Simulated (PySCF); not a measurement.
Gas-phase reaction: 2 In(CH3)3 ⇌ 2 InCH3 + C2H4 + 2 CH4

Energies from PySCF, thermal terms from the rigid-rotor harmonic-oscillator model, ideal gas at 1 bar. † marks an energy on the PBE0/def2-TZVP geometry and frequencies. MP2 freezes the core. All species are closed-shell singlets. In: scalar-relativistic def2 core potential, no spin-orbit coupling. Methyl groups turn as free rotors in In(CH3)3. InCH3: computed as isolated molecules; such fragments, hydroxides, amides, oligomers or adducts are transient or little studied in the gas. MP2 isn't extrapolated to the basis-set limit; its ΔH°(298 K) is 78.0 kJ in def2-SVP and 102.8 kJ in def2-TZVPP. The harmonic model lacks anharmonicity and excited electronic states, which grow with temperature; levels with a mode under 35 cm⁻¹ are left out. Soft modes under 120 cm⁻¹ make the harmonic entropy rough for In(CH3)3.

ΔH° and ΔS° at 298 K: HF/def2-TZVP† -21 kJ, 368 J/K; M06-2X/def2-TZVP† 76 kJ, 368 J/K; MP2/def2-SVP† 78 kJ, 368 J/K.

**Question.** With the heat capacities included, give log10 K (1 bar) at 800, 1000, 1200, 1400, 1600 K from HF/def2-TZVP†, M06-2X/def2-TZVP†, MP2/def2-SVP†.

**Answer.** 
```tsv
T (K)	HF/def2-TZVP†	M06-2X/def2-TZVP†	MP2/def2-SVP†
800	20.2	13.9	13.7
1000	19.7	14.7	14.5
1200	19.4	15.1	15.0
1400	19.1	15.4	15.4
1600	18.8	15.6	15.6
```
